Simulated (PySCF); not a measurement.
Gas-phase reaction: 3 SnO + 3 Cl2 = 3 SnCl2 + O3

Method: PySCF energies plus ideal-gas RRHO corrections (1 bar). † marks an energy on the PBE0/def2-TZVP geometry and frequencies; other levels use their own. All species are closed-shell singlets. Sn: scalar-relativistic def2 core potential, no spin-orbit coupling. Strong static correlation: O3.

```json
[
 {"level": "BLYP/def2-TZVP†", "ΔH°(298 K), kJ": "(withheld)"},
 {"level": "HF/def2-TZVP†", "ΔH°(298 K), kJ": "-644"},
 {"level": "PBE/def2-SVP", "ΔH°(298 K), kJ": "(withheld)"},
 {"level": "r2SCAN/def2-TZVP†", "ΔH°(298 K), kJ": "(withheld)"},
 {"level": "LDA/def2-TZVP†", "ΔH°(298 K), kJ": "-627"},
 {"level": "ωB97X-V/def2-TZVP†", "ΔH°(298 K), kJ": "-610"}
]
```

### Question
Fill in the missing entries.

### Answer

- BLYP/def2-TZVP†, ΔH°(298 K), kJ: -514
- PBE/def2-SVP, ΔH°(298 K), kJ: -693
- r2SCAN/def2-TZVP†, ΔH°(298 K), kJ: -628
